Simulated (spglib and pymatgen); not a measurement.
Space group C2/m (No. 12); a = 12.3555 Å, b = 3.7009 Å, c = 11.3024 Å, α = 90.00°, β = 104.86°, γ = 90.00°

| atom | site | symmetry | x | y | z |
|---|---|---|---|---|---|
| Er | 4i | m | 0.1972 | 0.5000 | 0.3020 |
| Er | 2c | 2/m | 0.5000 | 0.5000 | 0.5000 |
| Sc | 4i | m | 0.3891 | 0.5000 | 0.0721 |
| S | 4i | m | 0.3391 | 0.0000 | 0.4467 |
| S | 4i | m | 0.2626 | 0.0000 | 0.1398 |
| S | 4i | m | 0.0351 | 0.0000 | 0.2786 |
| S | 2b | 2/m | 0.0000 | 0.5000 | 0.0000 |

Q: How many optical modes are there at Γ, of which symmetry, and which show in IR and Raman spectra?

A: Point group 2/m, 12 atoms in the primitive cell, 36 modes. Γ = 10Ag + 5Bg + 7Au + 14Bu. Acoustic: Au + 2Bu. IR active: 6Au + 12Bu. Raman active: 10Ag + 5Bg. Silent: none. (Labels as in phonopy's character tables, standard setting.)

Coordinates from mp-1225608 of the Materials Project (computed, not measured). Analysis: spglib and pymatgen, 0.01 Å.
